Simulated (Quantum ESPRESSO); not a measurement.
A self-consistent single point of NiS2 (P1, 6 atoms in the cell) with Quantum ESPRESSO

Level of theory: PBEsol, PSlibrary ultrasoft (PBE) pseudopotentials (plane waves; Quantum ESPRESSO 7.5).

This input was run:

```fortran
&CONTROL
  calculation = 'scf',
  outdir = './work',
  pseudo_dir = './',
  tprnfor = .true.,
  tstress = .true.,
/
&SYSTEM
  ibrav = 0,
  nat = 6,
  ntyp = 2,
  ecutwfc = 50,
  ecutrho = 300,
  occupations = 'smearing',
  smearing = 'gauss',
  degauss = 0.0073499,
  input_dft = 'pbesol',
/
&ELECTRONS
  conv_thr = 1.0d-10,
  mixing_beta = 0.7,
/
ATOMIC_SPECIES
Ni    58.6934  Ni.pbe-n-rrkjus_psl.1.0.0.UPF
S     32.0600  S.pbe-n-rrkjus_psl.1.0.0.UPF
ATOMIC_POSITIONS {alat}
Ni   -0.018889838    0.432864974    0.392371015
Ni    0.034229115   -0.004537892   -0.002886309
S     0.221738724    0.228554695    0.959496872
S     0.659768474    0.210288623   -0.193910705
S     0.212466900    0.242293569    0.186292310
S    -0.218220688    0.227177065    0.599925100
K_POINTS {automatic}
4 4 5  1 1 1
CELL_PARAMETERS {angstrom}
  -2.556310000     2.556310000     4.455235000
   2.556310000    -2.556310000     4.455235000
   2.556310000     2.556310000    -4.455235000
```

Output (repeated stretches shortened):

```
     file Ni.pbe-n-rrkjus_psl.1.0.0.UPF: wavefunction(s)  3D renormalized
     G-vector sticks info
     --------------------
     sticks:   dense  smooth     PW     G-vecs:    dense   smooth      PW
     Sum        2739    1831    553                68875    37609    6225

     bravais-lattice index     =            0
     lattice parameter (alat)  =      10.8422  a.u.
     unit-cell volume          =     785.8764 (a.u.)^3
     number of atoms/cell      =            6
     number of atomic types    =            2
     number of electrons       =        44.00
     number of Kohn-Sham states=           26
     kinetic-energy cutoff     =      50.0000  Ry
     charge density cutoff     =     300.0000  Ry
     scf convergence threshold =      1.0E-10
     mixing beta               =       0.7000
     number of iterations used =            8  plain     mixing
     Exchange-correlation= PBESOL
                           (   1   4  10   8   0   0   0)

     crystal axes: (cart. coord. in units of alat)
               a(1) = (  -0.445547   0.445547   0.776516 )
               a(2) = (   0.445547  -0.445547   0.776516 )
               a(3) = (   0.445547   0.445547  -0.776516 )

     reciprocal axes: (cart. coord. in units 2 pi/alat)
               b(1) = (  0.000000  1.122217  0.643902 )
               b(2) = (  1.122217  0.000000  0.643902 )
               b(3) = (  1.122217  1.122217  0.000000 )

     ./Ni.pbe-n-rrkjus_psl.1.0.0.UPF
     Pseudo is Ultrasoft + core correction, Zval = 10.0
     Using radial grid of 1195 points,  6 beta functions with:
     Q(r) pseudized with 0 coefficients

     ./S.pbe-n-rrkjus_psl.1.0.0.UPF
     Pseudo is Ultrasoft + core correction, Zval =  6.0
     Using radial grid of 1151 points,  6 beta functions with:
     Q(r) pseudized with 0 coefficients

     atomic species   valence    mass     pseudopotential
     Ni               10.00    58.69340     Ni( 1.00)
     S                 6.00    32.06000     S ( 1.00)

     No symmetry found

   Cartesian axes

     site n.     atom                  positions (alat units)
         1        Ni     tau(   1) = (  -0.0188898   0.4328650   0.3923710  )
         2        Ni     tau(   2) = (   0.0342291  -0.0045379  -0.0028863  )
         3        S      tau(   3) = (   0.2217387   0.2285547   0.9594969  )
         4        S      tau(   4) = (   0.6597685   0.2102886  -0.1939107  )
         5        S      tau(   5) = (   0.2124669   0.2422936   0.1862923  )
         6        S      tau(   6) = (  -0.2182207   0.2271771   0.5999251  )

     number of k points=   140  Gaussian smearing, width (Ry)=  0.0073

     Number of k-points >= 100: set verbosity='high' to print them.

     Dense  grid:    68875 G-vectors     FFT dimensions: (  60,  60,  60)

     Smooth grid:    37609 G-vectors     FFT dimensions: (  50,  50,  50)

     Initial potential from superposition of free atoms

     starting charge      43.9994, renormalised to      44.0000

     Self-consistent Calculation

     iteration #  1     ecut=    50.00 Ry     beta= 0.70
     Davidson diagonalization with overlap
     ethr =  1.00E-02,  avg # of iterations =  2.0

     total energy              =    -283.43172616 Ry
     estimated scf accuracy    <       0.48628767 Ry

     iteration #  2     ecut=    50.00 Ry     beta= 0.70
     Davidson diagonalization with overlap
     ethr =  1.11E-03,  avg # of iterations =  5.8

     total energy              =    -282.53979082 Ry
     estimated scf accuracy    <      16.15110649 Ry

     iteration #  3     ecut=    50.00 Ry     beta= 0.70
     Davidson diagonalization with overlap
     ethr =  1.11E-03,  avg # of iterations =  3.4

     total energy              =    -283.75355883 Ry
     estimated scf accuracy    <       0.29294371 Ry

   [... 11 blocks of this kind left out ...]

     iteration # 15     ecut=    50.00 Ry     beta= 0.70
     Davidson diagonalization with overlap
     ethr =  1.76E-12,  avg # of iterations =  1.5

     total energy              =    -283.81287895 Ry
     estimated scf accuracy    <          9.4E-10 Ry

     iteration # 16     ecut=    50.00 Ry     beta= 0.70
     Davidson diagonalization with overlap
     ethr =  1.76E-12,  avg # of iterations =  1.0

     End of self-consistent calculation

     Number of k-points >= 100: set verbosity='high' to print the bands.

     the Fermi energy is     5.5699 ev

!    total energy              =    -283.81287895 Ry
     estimated scf accuracy    <          2.6E-11 Ry
     smearing contrib. (-TS)   =      -0.00220791 Ry
     internal energy E=F+TS    =    -283.81067104 Ry

     The total energy is F=E-TS. E is the sum of the following terms:
     one-electron contribution =    -103.45259207 Ry
     hartree contribution      =      86.73867656 Ry
     xc contribution           =    -102.32126896 Ry
     ewald contribution        =    -164.77548657 Ry

     convergence has been achieved in  16 iterations

     Forces acting on atoms (cartesian axes, Ry/au):

     atom    1 type  1   force =     0.01770693    0.04999762   -0.02029650
     atom    2 type  1   force =    -0.11575090    0.05543637    0.03331706
     atom    3 type  2   force =     0.02593699   -0.00704634    0.00272086
     atom    4 type  2   force =     0.01394612   -0.02267527    0.00583868
     atom    5 type  2   force =     0.01535285    0.00585231    0.00667454
     atom    6 type  2   force =     0.04280802   -0.08156470   -0.02825463

     Total force =     0.178543     Total SCF correction =     0.000006

          total   stress  (Ry/bohr**3)                   (kbar)     P=      -13.39
  -0.00012905  -0.00006825  -0.00021614          -18.98      -10.04      -31.79
  -0.00006825  -0.00005795   0.00021413          -10.04       -8.53       31.50
  -0.00021614   0.00021413  -0.00008612          -31.79       31.50      -12.67

   JOB DONE.
```

The run converged in 16 iterations.

The starting cell comes from a database of computed structures (which also holds hypothetical and non-ambient phases and stackings), without a prior relaxation at this level. Its atoms were displaced at random from the sites of space group no. 122. Spin polarisation is off, so a magnetic state, if there is one, cannot be reached. Forces in this geometry exceed 1 eV/Å.

Cost on one core of a shared machine: roughly 9 min.
